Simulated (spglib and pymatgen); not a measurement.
## DyScSb structure problem

A powder of DyScSb is tetragonal.

Simulated powder pattern, Cu Kα, λ = 1.54184 Å (kinematic, ideal powder, no thermal factors, no anomalous dispersion; the 18 strongest lines at most, above 1 %, up to 2θ = 90°):

| 2θ (°) | I/Imax (%) |
|---|---|
| 10.81 | 28 |
| 21.71 | 28 |
| 29.14 | 100 |
| 30.03 | 54 |
| 31.16 | 69 |
| 32.82 | 37 |
| 36.63 | 90 |
| 39.01 | 43 |
| 41.68 | 73 |
| 44.46 | 25 |
| 52.22 | 24 |
| 54.04 | 35 |
| 58.41 | 26 |
| 60.42 | 24 |
| 60.45 | 32 |
| 68.46 | 18 |
| 72.77 | 23 |
| 76.11 | 33 |

Problem. Index the lines and give the lattice centring and cell parameters.

Solution. Centring P, a = b = 4.3337 Å, c = 8.1857 Å, α = β = γ = 90.00°. Lines: 10.81° (001), 21.71° (002), 29.14° (110), 30.03° (102), 31.16° (111), 32.82° (003), 36.63° (112), 39.01° (103), 41.68° (200), 44.46° (113), 52.22° (212), 54.04° (203), 58.41° (213), 60.42° (220), 60.45° (105), 68.46° (310), 72.77° (312), 76.11° (215). The structure behind the pattern has space group P4/nmm, origin choice 1 (No. 129); the lines alone need not fix it.

Coordinates from mp-1018677 of the Materials Project (computed, not measured). Analysis: spglib and pymatgen, 0.01 Å.
